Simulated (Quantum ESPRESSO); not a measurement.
```xyz
10
Lattice="0.0000 4.7595 4.7595 4.7595 0.0000 4.7595 4.7595 4.7595 0.0000" Properties=species:S:1:pos:R:3 pbc="T T T"
Cs     7.1393     7.1393     7.1393
Cs     2.3798     2.3798     2.3798
Rb     4.7595     4.7595     4.7595
Sc     0.0000     0.0000     0.0000
F      2.0449     4.7595     4.7595
F      7.4742     4.7595     4.7595
F      4.7595     2.0449     4.7595
F      4.7595     7.4742     4.7595
F      4.7595     4.7595     2.0449
F      4.7595     4.7595     7.4742
```
Geometry: a computed entry of the Materials Project; it was not checked against measured cells. It is Cs2RbScF6 in Fm-3m; whether this form has been observed was not checked. Stability against distortions was not tested. The run has no spin polarisation.

A lattice sum over point charges, one formal value an element (Cs +1, Rb +1, Sc +3, F -1), with no Sternheimer factor, costs far less than a self-consistent run. Taken along the main axis of each site's self-consistent tensor, it gives:

```json
[
 {"site": "F (atoms 5, 6, 7, 8, 9, 10)", "V along that axis, point charges (a.u.)": "0.088"}
]
```

Q: How do the values of a PBE PAW density (pw.x of a modified build of Quantum ESPRESSO, JTH datasets) with the all-electron reconstruction of Petrilli and co-workers compare?

A: 
| site | Vzz, PAW (a.u.) | PAW over point charges |
|---|---|---|
| F | 0.195 | 2.2 |
  Cores are frozen. Against all-electron runs on small test molecules, this scheme's |Vzz| missed by −6 to +4 % (−29 % in KF) on F.
